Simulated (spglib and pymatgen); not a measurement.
**HfTeSe structure problem**

```cif
data_HfSeTe
_chemical_formula_sum 'Hf1 Te1 Se1'
_space_group_name_H-M_alt 'P3m1'
_space_group_IT_number 156
_space_group_name_Hall 'P 3 -2"'
_cell_length_a 3.88401
_cell_length_b 3.88401
_cell_length_c 6.76958
_cell_angle_alpha 90.000
_cell_angle_beta 90.000
_cell_angle_gamma 120.000
loop_
_atom_site_label
_atom_site_type_symbol
_atom_site_symmetry_multiplicity
_atom_site_Wyckoff_symbol
_atom_site_fract_x
_atom_site_fract_y
_atom_site_fract_z
_atom_site_occupancy
Hf1 Hf 1 a 0.00000 0.00000 0.98177 1
Te1 Te 1 c 0.66667 0.33333 0.25072 1
Se1 Se 1 b 0.33333 0.66667 0.76752 1
```

Question: With the formal charges Hf +4, Te -2, Se -2, give the electrostatic site potentials and the Ewald energy per formula unit.

Answer: Ewald energy -89.59 eV per HfTeSe (-8645 kJ/mol). Potentials: Hf (1a) -26.27 V, Te (1c) 16.49 V, Se (1b) 20.56 V (zero of potential: the cell average). This is the point-charge term alone, without repulsion, polarisation or covalency.

The structure is the DFT-relaxed one (GGA, GGA+U or r2SCAN) of Materials Project entry mp-1224271. (spglib and pymatgen; tolerance 0.01 Å.)
